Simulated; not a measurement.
Input and output of a self-consistent single point for BaS (Fm-3m, 2 atoms in the cell) (unnamed code).

Method of the run: PBEsol, default PAW files made with PBE (plane waves; the unnamed code).

The change in words: lattice scaled by 0.98; basis.ecutwfc: 420 eV → 170 eV. Reference geometry:
```yaml
crystal:
  lattice:
    - [0.00000, 3.20458, 3.20458]
    - [3.20458, 0.00000, 3.20458]
    - [3.20458, 3.20458, 0.00000]
  atoms:
    - { symbol: Ba, position: [0.00000, 0.00000, 0.00000] }
    - { symbol: S, position: [0.50000, 0.50000, 0.50000] }
```

Reference input (self-consistent single point, DFT, PBEsol, plane waves, default PAW files made with PBE): basis.ecutwfc = 420 eV; kpoints.mp_grid.grid = 7 7 7; hamiltonian.xc = pbesol; hamiltonian.pseudopotentials = {kind: paw} (the program's default PAW files); scf.occupations.method = fermi_dirac; scf.occupations.width = 0.02 eV. This run's input differs from it in these lines:

Input for the unnamed code:
```diff
@@ -2,10 +2,10 @@
   lattice:
-    - [0.000000, 3.204585, 3.204585]
-    - [3.204585, 0.000000, 3.204585]
-    - [3.204585, 3.204585, 0.000000]
+    - [0.000000, 3.140493, 3.140493]
+    - [3.140493, 0.000000, 3.140493]
+    - [3.140493, 3.140493, 0.000000]
   atoms:
     - { symbol: Ba, position_ang: [0.000000, 0.000000, 0.000000] }
-    - { symbol: S, position_ang: [3.204585, 3.204585, 3.204585] }
+    - { symbol: S, position_ang: [3.140493, 3.140493, 3.140493] }
 basis:
-  ecutwfc: 420.0
+  ecutwfc: 170.0
 kpoints:
```

Log, with long lists cut:

```
SCF iter   1: F=—  HF=-6749.945767 eV  |F-HF|=—  |Δ(HF+E_count)|=         —  Δρ=1.48e-2  dr2=7.74e-2  ethr=1.77e-3  ⟨swp⟩=7.2  Hψ=1517  notcnv=0
all-band conjugate gradients solve this SCF's bands
preconditioner: auto → none
SCF iter   2: F=—  HF=-6749.931608 eV  |F-HF|=—  |Δ(HF+E_count)|=   1.42e-2  Δρ=6.45e-3  dr2=1.04e-2  ethr=4.84e-4  ⟨swp⟩=2.0  Hψ=531  notcnv=0
SCF iter   3: F=—  HF=-6749.931294 eV  |F-HF|=—  |Δ(HF+E_count)|=   3.14e-4  Δρ=3.27e-3  dr2=1.53e-3  ethr=6.48e-5  ⟨swp⟩=2.0  Hψ=383  notcnv=0
SCF iter   4: F=—  HF=-6749.931831 eV  |F-HF|=—  |Δ(HF+E_count)|=   5.37e-4  Δρ=1.01e-3  dr2=1.30e-4  ethr=9.57e-6  ⟨swp⟩=2.1  Hψ=333  notcnv=0
SCF iter   5: F=—  HF=-6749.931901 eV  |F-HF|=—  |Δ(HF+E_count)|=   7.02e-5  Δρ=1.52e-4  dr2=2.76e-6  ethr=8.15e-7  ⟨swp⟩=2.0  Hψ=391  notcnv=0
SCF iter   6: F=—  HF=-6749.931646 eV  |F-HF|=—  |Δ(HF+E_count)|=   2.56e-4  Δρ=1.20e-5  dr2=2.84e-8  ethr=6.25e-10  ⟨swp⟩=2.4  Hψ=882  notcnv=0
SCF iter   7: F=-6749.931646 eV  HF=-6749.931646 eV  |F-HF|=1.00e-11  |Δ(HF+E_count)|=   1.03e-8  Δρ=5.98e-7  dr2=1.26e-10  ethr=1.77e-10  ⟨swp⟩=1.4  Hψ=728  notcnv=0
SCF 1 converged in 7 iterations: F = -6749.931646 eV  dr2 = 1.26e-10
Free energy (F): -6749.931646 eV
Internal energy: -6749.931646 eV  (E = F + TS)
E sigma→0 (E₀):  -6749.931646 eV
Fermi energy:    7.222905 eV
--- Forces (eV/Å), atoms counted from 1 ---
  atom   1  Ba    -0.00000000     0.00000000     0.00000000
  atom   2  S      0.00000000    -0.00000000    -0.00000000
--- Stress (GPa, compression-positive) ---
        1.969529       0.000000      -0.000000
        0.000000       1.969529       0.000000
        0.000000       0.000000       1.969529
  P = ⅓ Tr σ = 1.9695 GPa (19.695 kbar)
  The stress holds the Pulay correction. Without it, at fixed plane waves, as pw.x and ABINIT print it: P = -12.3878 GPa
```

The run converged in 7 iterations. Against the reference run the free energy goes up by 927 meV/atom, the pressure goes from -1.56 to 1.97 GPa and the gap on the mesh goes from 2.155 to 2.082 eV.

The starting cell has typed, rounded lattice constants, without a prior relaxation at this level. Its lattice was rescaled by up to half a per cent. For this run, on top of that: lattice scaled by 0.98. The unnamed code's pressure includes its estimate of the finite-basis (Pulay) stress. Without the estimate this run gives -12.39 GPa. The cutoff lies below the one recommended for these files.
